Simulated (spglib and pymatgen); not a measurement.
Cd2Sb2O7 structure problem

```
Cd2Sb2O7
1.0
    0.00000     5.15158     5.15158
    5.15158     0.00000     5.15158
    5.15158     5.15158     0.00000
Cd Sb O
4 4 14
Direct
  0.62500   0.12500   0.12500
  0.12500   0.12500   0.62500
  0.12500   0.62500   0.12500
  0.12500   0.12500   0.12500
  0.12500   0.62500   0.62500
  0.62500   0.62500   0.12500
  0.62500   0.12500   0.62500
  0.62500   0.62500   0.62500
  0.69799   0.69799   0.30201
  0.94799   0.94799   0.55201
  0.30201   0.30201   0.69799
  0.55201   0.55201   0.94799
  0.30201   0.69799   0.69799
  0.55201   0.94799   0.94799
  0.69799   0.30201   0.30201
  0.94799   0.55201   0.55201
  0.69799   0.30201   0.69799
  0.94799   0.55201   0.94799
  0.30201   0.69799   0.30201
  0.55201   0.94799   0.55201
  0.25000   0.25000   0.25000
  0.00000   0.00000   0.00000
```

Q: Give the reciprocal lattice vectors (with 2π) and the volume of the Brillouin zone.

A: rows in 1/Å:
```
-0.6098   0.6098   0.6098
 0.6098  -0.6098   0.6098
 0.6098   0.6098  -0.6098
```

Zone volume 0.9072 Å⁻³.

Q: Reduce the Γ-centred 4×4×4 Monkhorst–Pack mesh by symmetry and time reversal: how many points are left?

A: 8 of 64.

Q: Give a standard band path and its points in this reciprocal basis.

A: One answer among several that fit: the path of Hinuma et al. (seekpath, lattice type cF2): Γ–X, X–U, K–Γ, Γ–L, L–W, W–X.

```csv
point,k1,k2,k3
Γ,0.0000,0.0000,0.0000
X,0.5000,0.0000,0.5000
U,0.6250,0.2500,0.6250
K,0.3750,0.3750,0.7500
L,0.5000,0.5000,0.5000
W,0.5000,0.2500,0.7500
```

Coordinates from mp-1191189 of the Materials Project (computed, not measured). By spglib and pymatgen, symprec 0.01 Å.
